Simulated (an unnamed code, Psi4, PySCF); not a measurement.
Dimer: AsH3 (SMILES [AsH3]) (first 4 atoms) with C3H8 (SMILES CCC); geometry from B3LYP-D3(BJ)/def2-TZVP, rigid monomers moved along the line of their centres of mass till As1···C6 is 4.30 Å.
(charge 0, multiplicity 1):
```xyz
15

As    -0.33782    -0.14149    -0.37312
H      0.04430     0.01413    -1.84203
H      0.72880    -1.20704    -0.14916
H      0.60854     0.97519     0.05119
C      0.69641    -0.81980     5.22411
C      0.20706    -0.26125     3.89066
C     -0.63801     0.99918     4.05075
H      1.29872    -1.71966     5.08568
H      1.30878    -0.08658     5.75496
H     -0.14439    -1.07734     5.87298
H     -0.37622    -1.02550     3.36844
H      1.06791    -0.04422     3.25123
H     -0.98560     1.37454     3.08675
H     -1.51826     0.80385     4.66814
H     -0.06662     1.79547     4.53421
```

Interaction energies are E(AB) − E(A) − E(B) at the monomers' geometry in the complex; basis-set methods are counterpoise corrected. Rows marked so take none.

Frozen-core correlation. Filled d and f shells under p-block atoms count as core. Rows in 6-31G* carry no dispersion term and start afresh at each structure (6-31G* with six Cartesian d functions); the Pople sets are all-electron and without relativity.

Run with the unnamed code; Psi4 for SAPT; PySCF for 6-31G* rows, the dispersion terms. Each number belongs to the level named beside it.

```
level                            interaction energy (kJ/mol)
-------------------------------  ---------------------------
r2SCAN-D3(BJ)/def2-TZVPPD                               -3.7
r2SCAN-D4/def2-TZVPPD                                   -3.5
B3LYP/6-31G*                                               ?
B3LYP-D4/def2-TZVPPD                                    -4.1
M06-2X/6-31G* (no counterpoise)                         -3.2
SCS-MP2/aug-cc-pVDZ                                     -2.6
CCSD/aug-cc-pVDZ                                        -2.8
CCSD(T)/aug-cc-pVDZ                                     -3.4
SAPT0/aug-cc-pVDZ                                       -3.7
```

Q: Fill in the missing entries.

A: 
- B3LYP/6-31G*, interaction energy (kJ/mol): 1.0
